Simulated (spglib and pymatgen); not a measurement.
# NdSe2 in P2₁/c

Space group P2₁/c (No. 14); a = 8.523 Å, b = 4.198 Å, c = 8.433 Å, α = 90.00°, β = 90.15°, γ = 90.00°

```
atom  site  symmetry       x       y       z
----  ----  --------  ------  ------  ------
Nd      4e         1  0.2749  0.2209  0.1267
Se      4e         1  0.0023  0.6802  0.1174
Se      4e         1  0.6320  0.2434  0.1252
```

Question: Expand the sites to the full conventional cell.

Answer: 12 atoms, in fractional coordinates:

```
atom       x       y       z
----  ------  ------  ------
Nd    0.2749  0.2209  0.1267
Nd    0.2749  0.2791  0.6267
Nd    0.7251  0.7209  0.3733
Nd    0.7251  0.7791  0.8733
Se    0.0023  0.6802  0.1174
Se    0.0023  0.8198  0.6174
Se    0.9977  0.1802  0.3826
Se    0.9977  0.3198  0.8826
Se    0.3680  0.7434  0.3748
Se    0.3680  0.7566  0.8748
Se    0.6320  0.2434  0.1252
Se    0.6320  0.2566  0.6252
```

The structure is the DFT-relaxed one (GGA, GGA+U or r2SCAN) of Materials Project entry mp-570707. Worked out with spglib and pymatgen to 0.01 Å.
